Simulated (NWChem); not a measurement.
```
             SMILES  formula       geometry optimised at
-  ----------------  -------  --------------------------
A  [SiH2]1C[SiH2]C1  C2H8Si2  B3LYP/6-31G* (spherical d)
B  C1C[SiH2][SiH2]1  C2H8Si2  B3LYP/6-31G* (spherical d)
C   C=C[SiH2][SiH3]  C2H8Si2  B3LYP/6-31G* (spherical d)
D     O(/C(F)=C/F)C  C3H4F2O  B3LYP/6-31G* (spherical d)
```

Q: Rank by dipole moment, lowest first, as NWChem gives it at Hartree-Fock/def2-TZVP. Flexible species stand in one conformer each, which need not be the lowest.

A: A (0.22 D), B (0.48 D), C (0.90 D), D (3.06 D)
